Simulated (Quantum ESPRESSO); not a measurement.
How far to go with the k-point mesh: a (111) slab of Cu (cut from a parent of space group no. 225; 3 atoms in the cell)

```
Cu
1.0
    2.56031     0.00000     0.00000
    1.28016     2.21730     0.00000
    0.00000     0.00000    18.18102
Cu
3
Direct
  0.00000   0.00000   0.38502
  0.33333   0.33333   0.50000
  0.66667   0.66667   0.61498
```

Computed with PBE, PSlibrary PAW (PBE) pseudopotentials (plane waves; Quantum ESPRESSO).

Base settings: ecutwfc = 50 Ry; ecutrho = 300 Ry; occupations = smearing; smearing = gauss; degauss = 0.0073499 Ry; potentials = {Cu: Cu.pbe-dn-kjpaw_psl.1.0.0.UPF}; K_POINTS = automatic 7 7 1 0 0 0; conv_thr = 1e-10 Ry; mixing_beta = 0.5.

Only quantities that move along the ladder and can be compared are tabulated.

The count of work is k-points × plane waves × bands × iterations; it is no time. Core times come from one kind of shared machine, to one figure; runs under 30 s give none.

The starting cell has typed, rounded lattice constants, without a prior relaxation at this level. The slab is cut from that crystal, and its faces are unrelaxed. Its lattice was rescaled by up to half a per cent. Spin polarisation is off. Without a gap this mesh is coarse (it stands for a supercell whose shortest in-plane vector is 18 Å).

```csv
K_POINTS,free energy less the last step's (meV/atom),largest difference of a force vector from the last step's (eV/Å),count of work / last,core time / last (rough)
automatic 3 3 1 0 0 0,-133.45,0.261,0.021,–
automatic 4 4 1 0 0 0,150.94,0.223,0.031,–
automatic 5 5 1 0 0 0,9.99,0.107,0.036,–
automatic 6 6 1 0 0 0,20.66,0.019,0.050,0.07
automatic 7 7 1 0 0 0,0.20,0.046,0.052,0.1
automatic 8 8 1 0 0 0,14.65,0.013,0.065,0.07
automatic 9 9 1 0 0 0,4.10,0.048,0.079,0.07
automatic 11 11 1 0 0 0,-0.69,0.029,0.10,0.10
automatic 12 12 1 0 0 0,12.57,0.006,0.15,0.10
automatic 15 15 1 0 0 0,-9.41,0.003,0.19,0.1
automatic 17 17 1 0 0 0,-6.55,0.015,0.24,0.2
automatic 20 20 1 0 0 0,4.09,0.005,0.34,0.2
automatic 23 23 1 0 0 0,-0.63,0.015,0.40,0.3
automatic 28 28 1 0 0 0,0.69,0.004,0.57,0.3
automatic 32 32 1 0 0 0,1.24,0.002,0.73,0.5
automatic 38 38 1 0 0 0,0.00,0.000,1.0,1
```

Coarsest K_POINTS that holds the free energy within 5 meV/atom of the last step, with all finer ones: automatic 20 20 1 0 0 0, at 0.34 of the last step's count of work and about 0.2 of the last step's time; the step before is off by 6.6 meV/atom.

Coarsest K_POINTS that holds the forces within 0.01 eV/Å of the last step, with all finer ones: automatic 28 28 1 0 0 0, at about 0.3 of the last step's time; the step before is off by 0.015 eV/Å.
